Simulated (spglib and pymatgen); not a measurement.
Total pair distribution g(r) of the ideal crystal, all pairs weighted alike, broadened by a Gaussian of σ = 0.08 Å:

```
r (Å)  g(r)
-----  ----
1.5    0.00
1.6    0.02
1.7    0.23
1.8    1.04
1.9    1.77
2.0    1.64
2.1    0.93
2.2    0.44
2.3    0.75
2.4    0.99
2.5    0.83
2.6    1.07
2.7    1.50
2.8    1.94
2.9    1.55
3.0    0.94
3.1    0.65
3.2    0.66
3.3    0.85
3.4    0.76
3.5    0.93
3.6    1.05
3.7    0.98
3.8    0.93
3.9    0.78
4.0    0.98
4.1    1.27
4.2    1.07
4.3    1.06
4.4    1.11
4.5    0.89
4.6    0.65
4.7    0.73
4.8    0.95
4.9    1.05
5.0    1.11
5.1    0.99
5.2    1.02
5.3    1.24
5.4    1.16
5.5    1.06
5.6    1.08
5.7    1.02
5.8    1.26
5.9    1.48
6.0    1.03
```

### Question
Which structure gives this pair distribution?
A. NaLa(WO4)2, I-4 (No. 82), a = b = 5.3633 Å, c = 11.5358 Å, α = β = γ = 90.00°
B. Rb2Te(WO4)3, P6₃mc (No. 186), a = b = 7.4221 Å, c = 12.4974 Å, α = β = 90.00°, γ = 120.00°
C. Na2Te4WO12, C2/c (No. 15), a = 17.5407 Å, b = 5.8798 Å, c = 11.4664 Å, α = γ = 90.00°, β = 104.88°

### Answer
C, Na2Te4WO12, C2/c (No. 15), a = 17.5407 Å, b = 5.8798 Å, c = 11.4664 Å, α = γ = 90.00°, β = 104.88°

Other candidates: Rb2Te(WO4)3, DFT-relaxed, Materials Project mp-567014; NaLa(WO4)2, DFT-relaxed, Materials Project mp-1220735.

Structure: Materials Project mp-541917, relaxed with DFT. By spglib and pymatgen, symprec 0.01 Å.
